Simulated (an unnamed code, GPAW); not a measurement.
# Cutoff, mesh and smearing for 1T-VSSe under 2H-NbOSe, AA, part 2 of 3

Aim: the settings at which the work function of 1T-VSSe under 2H-NbOSe, AA stops moving.

GPAW 26.7.0 and the unnamed code; unnamed-code plane waves; layer without images along its normal, relaxation of atoms and in-plane cell, with D3(BJ) dispersion (the session's first sound run).

So far. Step 2 (Relaxation): The relaxation lowered the energy of the cell by 0.625 eV.

### 3. The slab's potential

The work function is the vacuum plateau of the electrostatic potential less the Fermi level; a dipole layer lets the two faces have plateaus of their own.

This step: GPAW, PAW setups; slab in vacuum (GPAW 26.7.0).

The cell differs from the one that the last finished run ended in (c 42.751 → 23.382 Å).

Contents of run.py:

```python
import json
import numpy as np
from ase import Atoms
from gpaw import GPAW, PW

slab = Atoms(
    ['Se', 'V', 'S', 'Se', 'Nb', 'O'],
    positions=[
        [1.60132, 0.92452, 7.00000],
        [0.00000, -0.00000, 8.65264],
        [0.00000, 1.84904, 10.06366],
        [0.00000, 1.84904, 13.55173],
        [0.00000, -0.00000, 15.37521],
        [0.00000, 1.84904, 16.38214]],
    cell=[[3.20264, 0.0, 0.0], [-1.60132, 2.77357, -0.0], [0.0, -0.0, 23.3821]],
    pbc=[True, True, False],
    magmoms=[0.0, 1.0, 0.0, 0.0, 0.0, 0.0])

slab.calc = GPAW(mode=PW(500), xc='PBE', kpts={'size': (12, 12, 1), 'gamma': True},
                 occupations={'name': 'fermi-dirac', 'width': 0.05}, nbands='140%',
                 convergence={'density': 1e-05}, maxiter=200,
                 poissonsolver={'dipolelayer': 'xy'},
                 symmetry={'tolerance': 1e-3}, txt='slab.txt')
result = {}
energy = slab.get_potential_energy()
fermi = slab.calc.get_fermi_level()
v = slab.calc.get_electrostatic_potential().mean((0, 1)) - fermi
n = slab.calc.get_pseudo_density().mean((0, 1))
L = slab.cell[2, 2]
z = np.arange(len(v)) * L / len(v)
low, high = slab.positions[:, 2].min(), slab.positions[:, 2].max()
below, above = np.interp([low - 4.8, high + 4.8], z, v)
slopes = [np.interp(x, z, np.gradient(v, z)) for x in (low - 4.8, high + 4.8)]
eps = np.array([[slab.calc.get_eigenvalues(k, s) for k in range(len(slab.calc.get_ibz_k_points()))]
                for s in range(slab.calc.get_number_of_spins())]) - fermi
top, bottom = eps[eps < 0].max(), eps[eps > 0].min()
dipole = slab.get_dipole_moment()[2]
print(f'energy {energy:.4f} eV, Fermi level {fermi:.4f} eV, dipole {dipole:.5f} e A')
print(f'potential 4.8 A off the faces, from the Fermi level: lower {below:.4f} eV, upper {above:.4f} eV')
print(f'slope of the potential there: lower {slopes[0]:.5f}, upper {slopes[1]:.5f} eV/A')
print(f'nearest levels on the mesh: {top:.4f} and {bottom:.4f} eV')
print('magnetic moment', round(slab.get_magnetic_moment(), 3))
result.update(energy=energy, fermi=fermi, dipole=dipole, below=below, above=above, slopes=slopes, edges=[top, bottom],
              z=z.tolist(), v=v.tolist(), n=n.tolist(), positions=slab.positions.tolist(),
              forces=slab.get_forces(apply_constraint=False).tolist(), moments=slab.get_magnetic_moments().tolist())
json.dump(result, open('result.json', 'w'))
```

Run with:

```sh
OMP_NUM_THREADS=1 OPENBLAS_NUM_THREADS=2 python run.py
```

The program printed:

```text
energy -41.4452 eV, Fermi level 1.1269 eV, dipole -0.03825 e A
potential 4.8 A off the faces, from the Fermi level: lower 4.8876 eV, upper 5.6701 eV
slope of the potential there: lower -0.00006, upper 0.00063 eV/A
nearest levels on the mesh: -0.0013 and 0.0004 eV
magnetic moment 0.472
```

This step gave:

```yaml
dipole_along_the_normal: -0.03825 e·Å
levels_nearest_the_fermi_level_on_the_mesh: -0.001295, 3.74e-4 eV from the Fermi level
upper_work_function: 5.670 eV
lower_work_function: 4.888 eV
site_moments: -0.02846, 0.4513, -0.004278, 0.001313, -0.002206, 5.46e-4 μB
sum_of_the_site_moments: 0.4183 μB
```

Electrostatic potential energy of an electron (without an applied field's), less the Fermi level, planar mean against z:

z (Å), electrostatic potential energy of an electron (without an applied field's), less the Fermi level, planar mean (eV) and a bar from the least value:
```
      0.0        5.3 ##############################
      0.5        4.9 #############################
      1.0        4.9 #############################
      1.5        4.9 #############################
      2.0        4.9 #############################
      2.5        4.9 #############################
      3.0        4.9 #############################
      3.5        4.9 #############################
      4.0        4.9 #############################
      4.5        4.9 #############################
      5.0        4.7 #############################
      5.5        4.2 ############################
      6.0        2.0 ##########################
      6.5       -7.2 ################
      7.0      -22.1 
      7.5       -8.8 ##############
      8.0       -5.3 ##################
      8.5      -13.7 #########
      9.0      -10.5 #############
      9.5       -7.0 ################
     10.0      -18.4 ####
     10.5       -6.2 #################
     11.0        2.7 ###########################
     11.5        4.7 #############################
     12.0        4.6 #############################
     12.5        2.7 ###########################
     13.0       -5.2 ##################
     13.5      -21.3 #
     14.0       -9.7 #############
     14.5       -4.5 ###################
     15.0      -15.4 #######
     15.5      -21.6 #
     16.0      -11.5 ###########
     16.5       -8.8 ##############
     17.0        2.9 ###########################
     17.5        5.2 ##############################
     18.0        5.6 ##############################
     18.5        5.7 ##############################
     19.0        5.7 ##############################
     19.5        5.7 ##############################
     20.0        5.7 ##############################
     20.5        5.7 ##############################
     21.0        5.7 ##############################
     21.5        5.7 ##############################
     22.0        5.7 ##############################
     22.5        5.7 ##############################
     23.0        5.6 ##############################
```

The pseudo valence density, planar mean oscillates, so the rows of the table below give means over windows of 2.24 Å about each position, cut where the curve ends. Its maxima inside the range that stand out by 2 % of the span (Å: e/Å³): 6.5: 0.400, 7.5: 0.471, 8.6: 1.67, 13.1: 0.398, 14.0: 0.475, 15.3: 1.36, 16.3: 0.896. Its minima: 6.9: 0.236, 7.9: 0.391, 11.8: 0.0260, 13.5: 0.237, 14.4: 0.391, 15.9: 0.828.

Table of pseudo valence density, planar mean by z; means over each step:

z (Å), pseudo valence density, planar mean (e/Å³) and a bar:
```
     1.12       0.00 
     3.36       0.00 
     5.60       0.12 #####
     7.84       0.71 ##############################
    10.08       0.42 ##################
    12.32       0.15 ######
    14.56       0.66 ############################
    16.80       0.46 ###################
    19.04       0.00 
    21.28       0.00
```

Site moment by atom:

```
atom  site moment (μB)
 Se1            -0.028
  V2             0.451
  S3            -0.004
 Se4             0.001
 Nb5            -0.002
  O6             0.001
```

Force by atom:

| atom | x (eV/Å) | y (eV/Å) | z (eV/Å) | size |
| --- | --- | --- | --- | --- |
| Se1 | 0.000 | 0.000 | -0.204 | 0.204 |
| V2 | 0.000 | 0.000 | -0.065 | 0.065 |
| S3 | 0.000 | 0.000 | 0.105 | 0.105 |
| Se4 | 0.000 | 0.000 | 0.099 | 0.099 |
| Nb5 | 0.000 | 0.000 | 0.244 | 0.244 |
| O6 | 0.000 | 0.000 | -0.133 | 0.133 |

The potential is flat to 6.3e-4 eV/Å where it is read, so the vacuum is wide enough. The geometry is the other program's minimum (found with a dispersion term); here the largest force on a free atom is 0.24 eV/Å.

### 4. Cutoff 200

The cutoff limits how sharply the smooth valence waves can vary, which tells mostly near the atoms.

run.py, as its differences from that of step 3:

```diff
@@ -18,3 +18,3 @@
 
-slab.calc = GPAW(mode=PW(500), xc='PBE', kpts={'size': (12, 12, 1), 'gamma': True},
+slab.calc = GPAW(mode=PW(200), xc='PBE', kpts={'size': (12, 12, 1), 'gamma': True},
                  occupations={'name': 'fermi-dirac', 'width': 0.05}, nbands='140%',
```

The program printed:

```text
energy -17.7857 eV, Fermi level 1.3653 eV, dipole -0.01374 e A
potential 4.8 A off the faces, from the Fermi level: lower 4.9450 eV, upper 5.1175 eV
slope of the potential there: lower -0.01368, upper -0.00179 eV/A
nearest levels on the mesh: -0.0043 and 0.0079 eV
magnetic moment 0.417
```

The run finished. A setting was moved off its sound value on purpose, so it serves as a test and not as the result.

The fault put into the input: a cutoff under that of the base run: the energy of the cell lies 24 eV from the base value (ecut = 200).

Side by side:

| quantity | this run | sound run | difference |
| --- | --- | --- | --- |
| dipole along the normal (e·Å) | -0.013735 | -0.038252 | 0.0245 |
| upper work function (eV) | 5.1175 | 5.6701 | -0.553 |
| lower work function (eV) | 4.9450 | 4.8876 | 0.0574 |
| sum of the site moments (μB) | 0.36890 | 0.41825 | -0.0494 |

The two runs differ clearly in the sum of the site moments: 0.369 μB against 0.418 μB.

### 5. Cutoff 300

The cutoff limits how sharply the smooth valence waves can vary, which tells mostly near the atoms.

run.py, as its differences from that of step 4:

```diff
@@ -18,3 +18,3 @@
 
-slab.calc = GPAW(mode=PW(200), xc='PBE', kpts={'size': (12, 12, 1), 'gamma': True},
+slab.calc = GPAW(mode=PW(300), xc='PBE', kpts={'size': (12, 12, 1), 'gamma': True},
                  occupations={'name': 'fermi-dirac', 'width': 0.05}, nbands='140%',
```

The program printed:

```text
gpaw.KohnShamConvergenceError
```

No converged result was reached; the numbers in the log don't describe the system.

### 6. Cutoff 700: ecut = 700

The cutoff limits how sharply the smooth valence waves can vary, which tells mostly near the atoms.

run.py, as its differences from that of step 5:

```diff
@@ -18,3 +18,3 @@
 
-slab.calc = GPAW(mode=PW(300), xc='PBE', kpts={'size': (12, 12, 1), 'gamma': True},
+slab.calc = GPAW(mode=PW(700), xc='PBE', kpts={'size': (12, 12, 1), 'gamma': True},
                  occupations={'name': 'fermi-dirac', 'width': 0.05}, nbands='140%',
```

The program printed:

```text
energy -41.8739 eV, Fermi level 1.1247 eV, dipole -0.03877 e A
potential 4.8 A off the faces, from the Fermi level: lower 4.8883 eV, upper 5.6742 eV
slope of the potential there: lower -0.00040, upper 0.00009 eV/A
nearest levels on the mesh: -0.0013 and 0.0001 eV
magnetic moment 0.472
```

Numbers from this step:

```yaml
dipole_along_the_normal: -0.03877 e·Å
levels_nearest_the_fermi_level_on_the_mesh: -0.001340, 7.05e-5 eV from the Fermi level
upper_work_function: 5.674 eV
site_moments: -0.02849, 0.4518, -0.004291, 0.001318, -0.002064, 5.67e-4 μB
sum_of_the_site_moments: 0.4188 μB
```

Electrostatic potential energy of an electron (without an applied field's), less the Fermi level, planar mean against z:

z (Å), electrostatic potential energy of an electron (without an applied field's), less the Fermi level, planar mean (eV) and a bar from the least value:
```
      0.0        5.3 ##############################
      0.5        4.9 #############################
      1.0        4.9 #############################
      1.5        4.9 #############################
      2.0        4.9 #############################
      2.5        4.9 #############################
      3.0        4.9 #############################
      3.5        4.9 #############################
      4.0        4.9 #############################
      4.5        4.9 #############################
      5.0        4.7 #############################
      5.5        4.2 ############################
      6.0        2.0 ##########################
      6.5       -7.1 ################
      7.0      -22.1 
      7.5       -8.8 ##############
      8.0       -5.3 ##################
      8.5      -13.7 #########
      9.0      -10.5 #############
      9.5       -6.9 ################
     10.0      -18.3 ####
     10.5       -6.2 #################
     11.0        2.7 ###########################
     11.5        4.6 #############################
     12.0        4.6 #############################
     12.5        2.7 ###########################
     13.0       -5.2 ##################
     13.5      -21.4 #
     14.0       -9.7 #############
     14.5       -4.5 ###################
     15.0      -15.4 #######
     15.5      -21.6 #
     16.0      -11.5 ###########
     16.5       -8.8 ##############
     17.0        2.9 ###########################
     17.5        5.2 ##############################
     18.0        5.6 ##############################
     18.5        5.7 ##############################
     19.0        5.7 ##############################
     19.5        5.7 ##############################
     20.0        5.7 ##############################
     20.5        5.7 ##############################
     21.0        5.7 ##############################
     21.5        5.7 ##############################
     22.0        5.7 ##############################
     22.5        5.7 ##############################
     23.0        5.6 ##############################
```

The pseudo valence density, planar mean by z:

z (Å), pseudo valence density, planar mean (e/Å³) and a bar:
```
      3.5       0.00 
      4.0       0.00 
      4.5       0.00 
      5.0       0.01 
      5.5       0.03 #
      6.0       0.14 ###
      6.5       0.38 ########
      7.0       0.23 #####
      7.5       0.47 ##########
      8.0       0.44 #########
      8.5       1.45 ##############################
      9.0       0.98 ####################
      9.5       0.49 ##########
     10.0       0.42 #########
     10.5       0.38 ########
     11.0       0.14 ###
     11.5       0.04 #
     12.0       0.03 #
     12.5       0.12 ##
     13.0       0.36 #######
     13.5       0.24 #####
     14.0       0.47 ##########
     14.5       0.39 ########
     15.0       0.81 #################
     15.5       1.29 ###########################
     16.0       0.83 #################
     16.5       0.80 #################
     17.0       0.22 #####
     17.5       0.03 #
     18.0       0.01 
     18.5       0.00 
     19.0       0.00
```

Force by atom:

```csv
atom,x (eV/Å),y (eV/Å),z (eV/Å),size
Se1,0.000,0.000,-0.204,0.204
V2,0.000,0.000,-0.065,0.065
S3,0.000,0.000,0.105,0.105
Se4,0.000,0.000,0.102,0.102
Nb5,0.000,0.000,0.256,0.256
O6,0.000,0.000,-0.192,0.192
```

The upper face's work function is 5.674 eV, against 5.670 eV in the first plane-wave PBE run at this geometry.

### 7. K mesh 4×4

The mesh in the plane samples the bands: a metal's Fermi level needs it dense, and band edges must lie on it.

run.py, as its differences from that of step 6:

```diff
@@ -18,3 +18,3 @@
 
-slab.calc = GPAW(mode=PW(700), xc='PBE', kpts={'size': (12, 12, 1), 'gamma': True},
+slab.calc = GPAW(mode=PW(500), xc='PBE', kpts={'size': (4, 4, 1), 'gamma': True},
                  occupations={'name': 'fermi-dirac', 'width': 0.05}, nbands='140%',
```

The program printed:

```text
energy -41.4539 eV, Fermi level 1.1315 eV, dipole -0.03664 e A
potential 4.8 A off the faces, from the Fermi level: lower 4.8619 eV, upper 5.6116 eV
slope of the potential there: lower -0.00004, upper 0.00063 eV/A
nearest levels on the mesh: -0.0730 and 0.0627 eV
magnetic moment 0.086
```

The run finished with changed settings (kpts = [4, 4]); it serves as a test.

The two runs compared:

```csv
quantity,this run,sound run,difference
dipole along the normal (e·Å),-0.036638,-0.038252,0.00161
upper work function (eV),5.6116,5.6701,-0.0585
lower work function (eV),4.8619,4.8876,-0.0257
sum of the site moments (μB),0.084083,0.41825,-0.334
```

One result that differs is the sum of the site moments, 0.0841 μB against 0.418 μB.

### 8. K mesh 7×7

The mesh in the plane samples the bands: a metal's Fermi level needs it dense, and band edges must lie on it.

run.py, as its differences from that of step 7:

```diff
@@ -18,3 +18,3 @@
 
-slab.calc = GPAW(mode=PW(500), xc='PBE', kpts={'size': (4, 4, 1), 'gamma': True},
+slab.calc = GPAW(mode=PW(500), xc='PBE', kpts={'size': (7, 7, 1), 'gamma': True},
                  occupations={'name': 'fermi-dirac', 'width': 0.05}, nbands='140%',
```

The program printed:

```text
energy -41.4637 eV, Fermi level 1.1007 eV, dipole -0.03643 e A
potential 4.8 A off the faces, from the Fermi level: lower 4.9345 eV, upper 5.6799 eV
slope of the potential there: lower -0.00005, upper 0.00063 eV/A
nearest levels on the mesh: -0.0213 and 0.0630 eV
magnetic moment 0.6
```

The run finished with changed settings (kpts = [7, 7]); it serves as a test.

The two runs compared:

| quantity | this run | sound run | difference |
| --- | --- | --- | --- |
| dipole along the normal (e·Å) | -0.036431 | -0.038252 | 0.00182 |
| upper work function (eV) | 5.6799 | 5.6701 | 0.00984 |
| lower work function (eV) | 4.9345 | 4.8876 | 0.0469 |
| sum of the site moments (μB) | 0.52809 | 0.41825 | 0.110 |

The two runs differ clearly in the sum of the site moments: 0.528 μB against 0.418 μB.

### 9. K mesh 18×18: kpts = [18, 18]

The mesh in the plane samples the bands: a metal's Fermi level needs it dense, and band edges must lie on it.

run.py, as its differences from that of step 8:

```diff
@@ -18,3 +18,3 @@
 
-slab.calc = GPAW(mode=PW(500), xc='PBE', kpts={'size': (7, 7, 1), 'gamma': True},
+slab.calc = GPAW(mode=PW(500), xc='PBE', kpts={'size': (18, 18, 1), 'gamma': True},
                  occupations={'name': 'fermi-dirac', 'width': 0.05}, nbands='140%',
```

The program printed:

```text
energy -41.4505 eV, Fermi level 1.1299 eV, dipole -0.03876 e A
potential 4.8 A off the faces, from the Fermi level: lower 4.8800 eV, upper 5.6729 eV
slope of the potential there: lower -0.00006, upper 0.00063 eV/A
nearest levels on the mesh: -0.0046 and 0.0077 eV
magnetic moment 0.525
```

This step gave:

```
dipole along the normal                    : -0.03876 e·Å
levels nearest the Fermi level on the mesh : -0.004598, 0.007719 eV from the Fermi level
upper work function                        : 5.673 eV
lower work function                        : 4.880 eV
site moments                               : -0.02855, 0.4953, -0.003293, 0.001327, -0.002544, 5.07e-4 μB
sum of the site moments                    : 0.4628 μB
```

The electrostatic potential energy of an electron (without an applied field's), less the Fermi level, planar mean oscillates, so the rows of the table below give means over windows of 1 Å about each position, cut where the curve ends. Its maxima inside the range that stand out by 2 % of the span (Å: eV): 7.9: -4.47, 9.4: -6.26, 11.7: 4.78, 14.4: -4.03, 16.1: -11.1. Its minima: 7.0: -22.2, 8.7: -14.7, 10.0: -18.5, 13.6: -21.8, 15.3: -22.5, 16.3: -11.9.

Electrostatic potential energy of an electron (without an applied field's), less the Fermi level, planar mean against z; means over each step:

z (Å), electrostatic potential energy of an electron (without an applied field's), less the Fermi level, planar mean (eV) and a bar from the least value:
```
        0        5.0 #############################
        1        4.9 #############################
        2        4.9 #############################
        3        4.9 #############################
        4        4.9 #############################
        5        4.7 #############################
        6        0.8 #######################
        7      -16.1 
        8       -7.5 ############
        9      -10.5 ########
       10      -13.2 ####
       11        1.6 ########################
       12        4.3 ############################
       13       -7.1 ############
       14      -11.4 ######
       15      -14.7 ##
       16      -13.7 ###
       17        1.2 ########################
       18        5.5 ##############################
       19        5.7 ##############################
       20        5.7 ##############################
       21        5.7 ##############################
       22        5.7 ##############################
       23        5.6 ##############################
```

The upper face's work function is 5.673 eV, against 5.670 eV in the first plane-wave PBE run at this geometry.

[end of part 2 of 3]

[Logs are printed without paths, hosts, clocks, repeated set-up lines and the standing remarks that a program may print on its own settings, such as how far it seeks lower states.]

[Hosts, paths, dates, database ids (printed as entryN), source tags and the programs' standing remarks are cut or masked in the printed files.]
